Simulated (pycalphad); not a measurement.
Source of the numbers: pycalphad with the COST 507 light-alloy database (1999); pressure 1 atm. These are 1990s assessments: newer ones move some temperatures and phases. Amounts are mole fractions of atoms.

Task: Compare equilibrium and Scheil-Gulliver solidification of Al-38.43Sn-4.698Zn (wt.%).

Result: Both start at the liquidus, 599 °C. In full equilibrium the last liquid goes at 209 °C (range 390 K), and at 187 °C the alloy holds fcc + bct (Sn). With no diffusion in the solid (Scheil-Gulliver, steps of 2 K) the liquid lasts to an invariant point at 197 °C (range 402 K), where the last 0.13 of it freezes; the solid then holds fcc 0.85, bct (Sn) 0.13, hcp (Zn) 0.02.

```
last step ahead of the change, T (°C)  liquid left there  liquid composition there (wt.%)    solids forming below it
-------------------------------------  -----------------  -------------------------------  -------------------------
599                                                 1.00                  38.4 Sn, 4.7 Zn                        fcc
202                                                 0.15                  92.8 Sn, 6.9 Zn             bct (Sn) + fcc
197                                                 0.13                  91.8 Sn, 7.9 Zn  bct (Sn) + fcc + hcp (Zn)
```
Solids once formed stay as they are in this model, so peritectic reactions do not proceed; the changes are located to one step.
